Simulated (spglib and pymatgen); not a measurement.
An unreduced description of a crystal follows.

```cif
data_K4Nb6S12
_chemical_formula_sum 'K4 Nb6 S12'
_space_group_name_H-M_alt 'P 1'
_space_group_IT_number 1
_cell_length_a 16.85483
_cell_length_b 16.85489
_cell_length_c 16.85489
_cell_angle_alpha 20.284
_cell_angle_beta 144.485
_cell_angle_gamma 159.716
loop_
_space_group_symop_operation_xyz
  'x, y, z'
loop_
_atom_site_label
_atom_site_type_symbol
_atom_site_fract_x
_atom_site_fract_y
_atom_site_fract_z
_atom_site_occupancy
K1 K 0.35455 0.33053 0.51720 1
K2 K 0.02175 0.33133 0.18360 1
K3 K 0.52135 0.16403 0.35050 1
K4 K 0.85495 0.16443 0.68370 1
Nb1 Nb 0.43715 0.07793 0.10340 1
Nb2 Nb 0.10215 0.07813 0.76800 1
Nb3 Nb 0.77255 0.08373 0.43280 1
Nb4 Nb 0.93915 0.57993 0.60140 1
Nb5 Nb 0.27415 0.58533 0.93120 1
Nb6 Nb 0.60375 0.57973 0.26640 1
S1 S 0.03635 0.34233 0.83900 1
S2 S 0.84145 0.15113 0.03020 1
S3 S 0.36675 0.34293 0.16880 1
S4 S 0.51095 0.15483 0.69610 1
S5 S 0.86535 0.83963 0.67210 1
S6 S 0.33995 0.64593 0.53540 1
S7 S 0.70595 0.35173 0.49920 1
S8 S 0.00955 0.65533 0.19560 1
S9 S 0.53485 0.84453 0.33680 1
S10 S 0.67035 0.64653 0.86520 1
S11 S 0.20455 0.84843 0.00250 1
S12 S 0.17175 0.14603 0.36570 1
```

Task: What is the symmetry of this crystal? Give space group, standard cell and sites.

Result: Orthorhombic, point group mm2, Pearson symbol oS44; the primitive cell holds 22 atoms. Sites, in one of the equivalent choices of origin:

Space group Amm2 (No. 38); a = 15.775 Å, b = 10.281 Å, c = 5.936 Å, α = 90.00°, β = 90.00°, γ = 90.00°

| atom | site | symmetry | x | y | z |
|---|---|---|---|---|---|
| K | 4e | m.. | 0.5000 | 0.1666 | 0.1666 |
| K | 4d | m.. | 0.0000 | 0.1668 | 0.4999 |
| Nb | 8f | 1 | 0.2508 | 0.1676 | 0.4991 |
| Nb | 4c | .m. | 0.2510 | 0.0000 | 0.0019 |
| S | 4c | .m. | 0.1533 | 0.0000 | 0.3330 |
| S | 8f | 1 | 0.1532 | 0.3348 | 0.3336 |
| S | 4c | .m. | 0.3482 | 0.0000 | 0.3367 |
| S | 8f | 1 | 0.3482 | 0.3348 | 0.3317 |

Coordinates from mp-1224044 of the Materials Project (computed, not measured). Analysis: spglib and pymatgen, 0.01 Å.
